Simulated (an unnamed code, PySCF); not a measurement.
Gas-phase reaction (SMILES): C=C/C=C\C + 3 C (CH4) → 2 C=C (C2H4) [ethene] + 2 CC (C2H6); bond separation energy.

Geometries: B3LYP-D3(BJ)/def2-TZVP minima from the unnamed code, one conformer each, not searched for the lowest. Cores are frozen in the correlated levels unless marked. No spin-orbit coupling. No relativistic terms. Basis-set limits of correlation are two-point, X^-3; Hartree-Fock from the larger set. [CCSD(T)-MP2]/basis is that difference in the basis named. Unstable Hartree-Fock reference: C=C/C=C\C. Thermal terms are rigid-rotor harmonic-oscillator values from B3LYP-D3(BJ) frequencies (PySCF) at 298.15 K and 1 atm. 1 Eh = 627.5095 kcal/mol.

```json
[
 {"species": "C=C/C=C\\C", "E, RI-MP2/CBS(cc-pVTZ,cc-pVQZ)+[CCSD(T)-MP2]/cc-pVTZ (unnamed code) (Eh)": "-195.03787", "E, wB97M-V/def2-TZVPD (unnamed code) (Eh)": "-195.26934", "H - E (Eh)": "0.12031", "G - E (Eh)": "0.08421"},
 {"species": "C (CH4)", "E, RI-MP2/CBS(cc-pVTZ,cc-pVQZ)+[CCSD(T)-MP2]/cc-pVTZ (unnamed code) (Eh)": "-40.46125", "E, wB97M-V/def2-TZVPD (unnamed code) (Eh)": "-40.49098", "H - E (Eh)": "0.04840", "G - E (Eh)": "0.02728"},
 {"species": "C=C (C2H4)", "E, RI-MP2/CBS(cc-pVTZ,cc-pVQZ)+[CCSD(T)-MP2]/cc-pVTZ (unnamed code) (Eh)": "-78.47961", "E, wB97M-V/def2-TZVPD (unnamed code) (Eh)": "-78.56640", "H - E (Eh)": "0.05494", "G - E (Eh)": "0.03009"},
 {"species": "CC (C2H6)", "E, RI-MP2/CBS(cc-pVTZ,cc-pVQZ)+[CCSD(T)-MP2]/cc-pVTZ (unnamed code) (Eh)": "-79.71807", "E, wB97M-V/def2-TZVPD (unnamed code) (Eh)": "-79.79204", "H - E (Eh)": "0.07887", "G - E (Eh)": "0.05302"}
]
```

Question: Work out ΔE and ΔH, ΔG, ΔS and the equilibrium constant at 298.15 K at the first level, then ΔH at the second.

Answer: 
1. ΔE = [2×(-78.47961) + 2×(-79.71807)] - [(-195.03787) + 3×(-40.46125)] = 0.02626 Eh = 16.5 kcal/mol at RI-MP2/CBS(cc-pVTZ,cc-pVQZ)+[CCSD(T)-MP2]/cc-pVTZ.
2. The terms H - E add up to 0.00211 Eh, so ΔH = (0.02626 + (0.00211))×627.5095 = 17.8 kcal/mol.
3. The terms G - E add up to 0.00017 Eh, so ΔG = 16.6 kcal/mol, and ΔS = (0.00211 - (0.00017))×627509.5/298.15 = 4.1 cal/(mol K).
4. log10 K = -ΔG/(RT ln 10) = -12.2, with RT ln 10 = 1.3642 kcal/mol.
5. At wB97M-V/def2-TZVPD the same steps give ΔE = 15.9 and ΔH = 17.3 kcal/mol, a shift of -0.5 from the first level.
6. Tabulated enthalpies of formation (C=C/C=C\C 19.5 kcal/mol, CRC Handbook; C (CH4) -17.8 kcal/mol, ATcT 1.112; C=C (C2H4) 12.6 kcal/mol, ATcT 1.112; CC (C2H6) -20.0 kcal/mol, ATcT 1.112) give ΔH = 19.1, so the errors are -1.3 and -1.8 kcal/mol; the tables hold anharmonic motion, scalar relativity, and any other conformers, which both levels lack, and core correlation, which the frozen-core level lacks. G2/97 and CRC values are older and not checked against later work.
